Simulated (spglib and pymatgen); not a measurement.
The cell below is in an arbitrary setting: basis, origin, orientation and order of atoms are not standard.

```
RbVSe2
1.0
    6.02032     0.00000     0.00000
    6.02032     6.99524    12.24488
   -3.01016     0.00000    12.24488
Rb Se V
4 8 4
Direct
  0.94982   0.55316   0.15247
  0.69982   0.05316   0.15247
  0.05530   0.05316   0.86343
  0.30530   0.55316   0.86343
  0.36801   0.85634   0.59875
  0.12155   0.35634   0.59875
  0.72403   0.35634   0.81079
  0.28109   0.24998   0.20511
  0.63711   0.74998   0.41715
  0.97757   0.85634   0.81079
  0.88357   0.24998   0.41715
  0.02755   0.74998   0.20511
  0.87756   0.05316   0.50795
  0.62756   0.55316   0.50795
  0.37756   0.05316   0.50795
  0.12756   0.55316   0.50795
```

What is the symmetry of this crystal? Give space group, standard cell and sites.

Orthorhombic, point group mmm, Pearson symbol oF64; the primitive cell holds 16 atoms. Sites, in one of the equivalent choices of origin:

Space group Fddd, origin choice 1 (No. 70); a = 6.0203 Å, b = 13.9905 Å, c = 24.4898 Å, α = β = γ = 90.00°

```csv
atom,site,symmetry,x,y,z
Rb,16g,..2,0.0000,0.0000,0.3223
V,8b,222,0.5000,0.5000,0.5000
V,8a,222,0.0000,0.0000,0.0000
Se,32h,1,0.2518,0.0984,0.0530
```

Coordinates from mp-12024 of the Materials Project (computed, not measured). (spglib and pymatgen; tolerance 0.01 Å.)
